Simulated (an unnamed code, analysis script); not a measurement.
# YCo5: energy and field at fixed moment, checked by hand

For YCo5, rebuild E(M) from the holding fields alone, and find where a free run should settle.

Main program and level: unnamed code; PBE, PAW set soft_2.

**1. Starting point**

The structure is hexagonal, space group P6/mmm (No. 191). Conventional cell: a = 4.942 Å, b = 4.942 Å, c = 3.976 Å, α = 90.00°, β = 90.00°, γ = 120.00°. Nearest to Y lie 18 Co at 2.85 to 3.17 Å. Nearest to Co lie 9 Co at 2.45 to 2.85 Å and 3 Y at 2.85 Å. Nearest to Co lie 8 Co at 2.45 to 2.47 Å and 4 Y at 3.17 Å. Farther neighbours are not listed.

The cell of this run holds 6 atoms, 5 of them with a starting moment; values «a cell» refer to the cell of the run in question.

**2. One of the runs**

input.yaml reads:

```yaml
crystal:
  lattice:
    - [4.942, 0.0, 0.0]
    - [-2.471, 4.2798975455, 0.0]
    - [0.0, 0.0, 3.976]
  atoms:
    - { symbol: "Y", position: [0.0, 0.0, 0.0] }
    - { symbol: Co, position: [0.3333333333, 0.6666666667, 0.0], spin: 0.207 }
    - { symbol: Co, position: [0.6666666667, 0.3333333333, 0.0], spin: 0.207 }
    - { symbol: Co, position: [0.5, 0.0, 0.5], spin: 0.207 }
    - { symbol: Co, position: [0.5, 0.5, 0.5], spin: 0.207 }
    - { symbol: Co, position: [0.0, 0.5, 0.5], spin: 0.207 }
magnetization:
  spin_polarized: true
  initial_magnetization: 1.035
  spin_locking: { lock_magnetization: hard }
kpoints:
  mp_grid: { grid: [9, 9, 10] }
hamiltonian:
  xc: pbe
scf:
  occupations: { method: fermi_dirac, width: 0.05 }
  max_iter: 120
  convergence: { dr2_threshold: 1.0e-08 }
basis:
  ecutwfc: 420.0
```

Started as:

```sh
$ dft run input.yaml --threads 1 --pin off --max-ram 2560MiB --backend cpu --events-out ev --progress --plain --runs-dir out
```

Numbers of over 12 decimals in the logs are rounded to 6 here.

The program printed:

```text
Engine: dft, aarch64-unknown-linux-gnu
Pseudopotentials: kind: paw
Pseudopotential: Y, paw, valence charge 11, recommended cutoff 420 eV (normal), Y.paw
Pseudopotential: Co, paw, valence charge 17, recommended cutoff 420 eV (normal), Co.paw
Functional definition: PBE
  parameter kappa = 0.804
  parameter beta = 0.066725
  exchange = pbe_x(kappa = kappa, mu = beta*pi^2/3)
[...]
E_nonlocal   = 2318.783718
  E_hartree    = 7574.741273
  E_xc         = -968.008896
  E_vxc        = -1224.415360  (∫ρ·V_xc dr)
  E_paw        = -10401.876455  (= ΣΔE_a)
  E_vpaw       = -2500.220995  (= ΣTr[D̂ρ^β])
  E_aug_tail   = 0.000461  (compensation charges beyond the density's cutoff)
  E_ewald      = -12738.618455
  E_smearing   = -0.126218  (= −TS)
  E_closure    = 0.000000  (closes the sum)
  Σ components = -29479.344348   (vs F -29479.344348, Δ=0.00e0)
[key lines of the parts left out:]
SCF converged after 16 iterations
Magnetization: 1.0350 μB (48.5175 up, 47.4825 down)
Free energy (F): -29479.344348 eV
Fermi energy:    15.335906 (↑ 15.272158, ↓ 15.399653) eV
```

Elapsed: 2.8 min, on 1 thread of Arm Neoverse V1, shared host; peak memory 1.1 GiB.

**3. The table**

The runs differ in the fixed total moment M alone. Energies count from a run without spin. The field is B = (E_F↑ − E_F↓)/2μB.

| M (μB a cell) | E (meV a cell) | B (T) |
| --- | --- | --- |
| 1.035 | -64.24 | -1101 |
| 2.07 | ? | -1677 |
| 3.106 | -262.21 | -2090 |
| 4.141 | -396.48 | -2397 |
| 5.176 | -551.78 | -2788 |
| 6.211 | -726.77 | -2889 |
| 7.247 | -818.48 | 283 |
| 8.282 | -685.81 | 4479 |
| 9.317 | -320.17 | 7888 |

Wanted: E at M = 2.07 μB.

**4. The relation**

Moving δN electrons from the down to the up channel costs (E_F↑ − E_F↓) δN and raises M by 2 μB δN, so dE/dM = (E_F↑ − E_F↓)/2μB = B, and one tesla is 0.05788 meV per μB. Between neighbours the trapezoid rule gives ΔE ≈ ½ (B₁ + B₂) ΔM × 0.05788:

| from M | to M | ΔE by the rule (meV) | ΔE of the runs (meV) |
| --- | --- | --- | --- |
| 1.035 | 2.07 | -83.23 | ? |
| 2.07 | 3.106 | -112.95 | ? |
| 3.106 | 4.141 | -134.39 | -134.27 |
| 4.141 | 5.176 | -155.30 | -155.30 |
| 5.176 | 6.211 | -170.05 | -174.99 |
| 6.211 | 7.247 | -78.14 | -91.71 |
| 7.247 | 8.282 | 142.65 | 132.67 |
| 8.282 | 9.317 | 370.46 | 365.64 |

So E(2.07) ≈ -64.24 + ½ × (-1101 + -1677) × 1.035 × 0.05788 = -147.5 meV.

**5. Where the field vanishes**

B changes sign from negative to positive between 6.211 and 7.247 μB, a minimum of E. Linear interpolation puts B = 0 at M = 6.211 + 2889 × 1.036 / 3172 = 7.15 μB.

**6. Results**

| Property | Result |
| --- | --- |
| predicted energy | -147 meV |
| computed energy | -149 meV |
| moment at B = 0, by hand and by a free run | 7.15 and 7.17 μB |

What this shows: The rule predicts -147.5 meV, and the run gave -148.5 meV; the trapezoid rule takes B as linear between the points. A free run settled at 7.17 μB, against 7.15 μB by hand. From M = 0, with E = 0 and B = 0, the rule would give -33 meV at the first row against -64.2, so these runs don't join the state without spin smoothly. Only parallel starts were used; spin–orbit coupling and spin fluctuations are left out. Energies are free energies at a smearing of 0.05 eV, and with partly filled levels differences shift, at times strongly, as the smearing goes to zero.

[Logs and program files are shortened in this print: banners, set-up blocks, solver, clock and traceback lines can be left out without a mark of their own.]

[Logs are printed without paths, hosts, clocks, repeated set-up lines and the standing remarks that a program may print on its own settings, such as how far it seeks lower states.]

[Hosts, paths, dates, database ids (printed as entryN), source tags and the programs' standing remarks are cut or masked in the printed files.]
